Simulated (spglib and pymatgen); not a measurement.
Mo2RuSe4 in P-1

Space group P-1 (No. 2); a = 6.706 Å, b = 6.713 Å, c = 6.811 Å, α = 91.98°, β = 94.46°, γ = 93.88°

| atom | site | symmetry | x | y | z |
|---|---|---|---|---|---|
| Mo | 2i | 1 | 0.2363 | 0.5418 | 0.4090 |
| Mo | 2i | 1 | 0.4157 | 0.2373 | 0.5524 |
| Ru | 2i | 1 | 0.5504 | 0.4108 | 0.2375 |
| Se | 2i | 1 | 0.2229 | 0.2138 | 0.2166 |
| Se | 2i | 1 | 0.3772 | 0.7158 | 0.1170 |
| Se | 2i | 1 | 0.1303 | 0.3732 | 0.7289 |
| Se | 2i | 1 | 0.7310 | 0.1309 | 0.3814 |

### Question
Expand the sites to the full conventional cell.

### Answer
14 atoms, in fractional coordinates:

| atom | x | y | z |
|---|---|---|---|
| Mo | 0.2363 | 0.5418 | 0.4090 |
| Mo | 0.7637 | 0.4582 | 0.5910 |
| Mo | 0.4157 | 0.2373 | 0.5524 |
| Mo | 0.5843 | 0.7627 | 0.4476 |
| Ru | 0.4496 | 0.5892 | 0.7625 |
| Ru | 0.5504 | 0.4108 | 0.2375 |
| Se | 0.2229 | 0.2138 | 0.2166 |
| Se | 0.7771 | 0.7862 | 0.7834 |
| Se | 0.3772 | 0.7158 | 0.1170 |
| Se | 0.6228 | 0.2842 | 0.8830 |
| Se | 0.1303 | 0.3732 | 0.7289 |
| Se | 0.8697 | 0.6268 | 0.2711 |
| Se | 0.2690 | 0.8691 | 0.6186 |
| Se | 0.7310 | 0.1309 | 0.3814 |

The structure is the DFT-relaxed one (GGA, GGA+U or r2SCAN) of Materials Project entry mp-1221499. By spglib and pymatgen, symprec 0.01 Å.
